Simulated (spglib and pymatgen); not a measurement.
**CrI2: a form to analyse**

Space group Cmc2₁ (No. 36); a = 3.9512 Å, b = 8.0419 Å, c = 14.6575 Å, α = 90.00°, β = 90.00°, γ = 90.00°

| atom | site | symmetry | x | y | z |
|---|---|---|---|---|---|
| Cr | 4a | m.. | 0.0000 | 0.2046 | 0.1236 |
| I | 4a | m.. | 0.0000 | 0.2089 | 0.7434 |
| I | 4a | m.. | 0.0000 | 0.5868 | 0.0120 |

Question: Which lines does a powder of this crystal give with neutron radiation (λ = 1.5401 Å)?

Answer: Simulated powder pattern, neutron, λ = 1.5401 Å (kinematic, ideal powder, no thermal factors, coherent scattering alone; the 30 strongest lines at most, above 1 %, up to 2θ = 90°):

```
2θ (°)  d (Å)  I/Imax (%)       hkl
------  -----  ----------  --------
12.06   7.329          55     (002)
22.91   3.878          48     (021)
24.26   3.664          26     (004)
25.23   3.525          62     (022)
27.92   3.192          60     (112)
28.72   3.105          32     (023)
31.13   2.870         100     (113)
35.18   2.548          21     (114)
39.85   2.259         100     (115)
41.11   2.193          43     (131)
43.29   2.088          22     (026)
44.82   2.020          45     (133)
45.01   2.012          27     (116)
45.88   1.976          36     (200)
48.94   1.859          23     (043)
49.71   1.832          27     (008)
51.88   1.760          21     (221)
53.08   1.723          33     (222)
55.35   1.658          33     (045)
60.76   1.523          33     (137)
62.25   1.490          40     (150)
64.91   1.435          23     (226)
69.33   1.354          27     (243)
69.95   1.343          32     (208)
74.65   1.270          43     (245)
75.62   1.256          23     (313)
80.80   1.188          34     (315)
83.55   1.156          47     (158)
84.78   1.142          29  (1 3 11)
89.81   1.091          27     (172)
```

Coordinates from mp-567687 of the Materials Project (computed, not measured). (spglib and pymatgen; tolerance 0.01 Å.)
